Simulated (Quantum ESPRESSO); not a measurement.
Quadrupole interaction in NaGaH8(NF3)2 (changed cell)

```
CELL_PARAMETERS angstrom
      0.00000     4.32850     4.19993
      4.32850     0.00000     4.19993
      4.32850     4.32850     0.00000
ATOMIC_POSITIONS crystal
  Na 0.50000 0.50000 0.50000
  Ga 0.00000 0.00000 0.00000
  H  0.17921 0.17921 0.45784
  H  0.82079 0.82079 0.54216
  H  0.81626 0.54216 0.82079
  H  0.18374 0.45784 0.17921
  H  0.17921 0.17921 0.18374
  H  0.82079 0.82079 0.81626
  H  0.54216 0.81626 0.82079
  H  0.45784 0.18374 0.17921
  N  0.25000 0.25000 0.25000
  N  0.75000 0.75000 0.75000
  F  0.77740 0.22260 0.77740
  F  0.22260 0.77740 0.22260
  F  0.77740 0.22260 0.22260
  F  0.22260 0.77740 0.77740
  F  0.77250 0.77250 0.22750
  F  0.22750 0.22750 0.77250
```
The cell was made here from a computed Materials Project entry: strained by -2 % along the cube axis and by +1 % across it, atoms relaxed (PBE without dispersion, pw.x of a modified build of Quantum ESPRESSO, symmetry kept). The parent is NaGaH8(NF3)2 in Fm-3m; whether this form has been observed was not checked. Stability against distortions was not tested.

Computed: field gradients by PBE PAW (JTH datasets; density from pw.x of Quantum ESPRESSO, gradients reconstructed from it by a script), 30 Ha, k-mesh 5×5×5 through Γ.

```tsv
site	site symmetry	Vzz (a.u.)	η_Q	∣C_Q∣ (MHz)
Na (atom 1)	4/mmm	-0.058	0.00	1.42 (²³Na)
Ga (atom 2)	4/mmm	-0.078	0.00	3.12 (⁶⁹Ga)
H (atoms 3, 4, 5, 6, 7, 8, …)	m	0.316	0.01	0.21 (²H)
N (atoms 11, 12)	-4m2	under 0.02	–	under 0.096 (¹⁴N)
F1 (atoms 13, 14, 15, 16)	m2m	0.917	0.05	–
F2 (atoms 17, 18)	4mm	0.946	0.00	–
```

Quadrupole moments taken as inputs (sizes, barn, from the tables of PySCF and pymatgen): ²³Na 0.104, ⁶⁹Ga 0.171, ²H 0.00286, ¹⁴N 0.0204.

Principal values are ordered |Vxx| ≤ |Vyy| ≤ |Vzz|, η = (Vxx − Vyy)/Vzz, and C_Q = eQVzz/h is given by its size. Cores are frozen. Against all-electron runs on small test molecules, this scheme's |Vzz| missed by −8 % on Ga, −3 to +1 % on H, −6 to +4 % (−29 % in KF) on F. Na had no test against all-electron runs.
